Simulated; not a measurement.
# NbAs in P6₃/mmc

Space group P6₃/mmc (No. 194); a = 3.4026 Å, b = 3.4026 Å, c = 7.0518 Å, α = 90.00°, β = 90.00°, γ = 120.00°

```tsv
atom	site	symmetry	x	y	z
Nb	2a	-3m.	0.0000	0.0000	0.0000
As	2c	-6m2	0.3333	0.6667	0.2500
```

Question: What layers does a cut along (110) meet, and what is the surface unit cell?

Answer: Surface mesh 5.893 Å × 7.052 Å, angle 90.0°, area 41.56 Å². The stacking repeats (up to a lateral shift) every 1.701 Å. Layers (atoms within 0.1 Å grouped), per mesh:

```tsv
layer	height (Å)	atoms	gap to next (Å)
1	0.00	As2 Nb2	1.70
```

Relaxed structure: PBE, not spin-polarised, no dispersion term. This is a model phase: the elements were set into a structure type, and it need not exist. (spglib and pymatgen; tolerance 0.01 Å.)
